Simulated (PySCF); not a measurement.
Gas-phase reaction: BCl + BH2 + 3 Cl = 2 BHCl2

Energies from PySCF, thermal terms from the rigid-rotor harmonic-oscillator model, ideal gas at 1 bar. S°(298 K) at PBE0/def2-TZVP differs from the NASA 1993 table for BH2 (+14 J/mol/K); whether the harmonic model or the table's entry is off was not settled. † marks an energy on the PBE0/def2-TZVP geometry and frequencies; other levels use their own. MP2 and CCSD(T) freeze the core. 6-31G* has spherical d functions here. Open shells (unrestricted): BH2 (multiplicity 2), Cl (multiplicity 2, electronic degeneracy 6); the rest are closed-shell singlets. Spin-orbit splitting is ignored; it lowers the true energy and changes the entropy of Cl. B3LYP is the form with VWN-RPA correlation. MP2 isn't extrapolated to the basis-set limit; its ΔH°(298 K) is -1379.5 kJ in def2-SVP and -1416.5 kJ in def2-TZVPP. CCSD(T) isn't extrapolated to the basis-set limit; its ΔH°(298 K) is -1312.8 kJ in def2-SVP and -1333.6 kJ in def2-TZVPP. The harmonic model lacks anharmonicity and excited electronic states, which grow with temperature; levels with a mode under 35 cm⁻¹ are left out.

```json
[
 {"level": "B3LYP/6-31G*", "ΔE electronic, kJ": "-1363", "ΔH°(298 K), kJ": "-1341", "ΔS°(298 K), J/K": "-376", "ΔG°(1400 K), kJ": "-801"},
 {"level": "CCSD(T)/def2-SVP†", "ΔE electronic, kJ": "-1334", "ΔH°(298 K), kJ": "-1313", "ΔS°(298 K), J/K": "-376", "ΔG°(1400 K), kJ": "-773"},
 {"level": "HF/6-31G*", "ΔE electronic, kJ": "-1081", "ΔH°(298 K), kJ": "-1057", "ΔS°(298 K), J/K": "-378", "ΔG°(1400 K), kJ": "-513"},
 {"level": "MP2/def2-TZVPP†", "ΔE electronic, kJ": "-1438", "ΔH°(298 K), kJ": "-1416", "ΔS°(298 K), J/K": "-376", "ΔG°(1400 K), kJ": "-877"},
 {"level": "PBE/def2-SVP", "ΔE electronic, kJ": "-1469", "ΔH°(298 K), kJ": "-1448", "ΔS°(298 K), J/K": "-376", "ΔG°(1400 K), kJ": "-910"},
 {"level": "PBE0/def2-QZVP†", "ΔE electronic, kJ": "-1416", "ΔH°(298 K), kJ": "-1395", "ΔS°(298 K), J/K": "-376", "ΔG°(1400 K), kJ": "-855"},
 {"level": "ωB97X-V/def2-TZVP†", "ΔE electronic, kJ": "-1412", "ΔH°(298 K), kJ": "-1391", "ΔS°(298 K), J/K": "-376", "ΔG°(1400 K), kJ": "-851"}
]
```
ΔH° is lowest at PBE/def2-SVP and highest at HF/6-31G*. No reference value is set beside these.
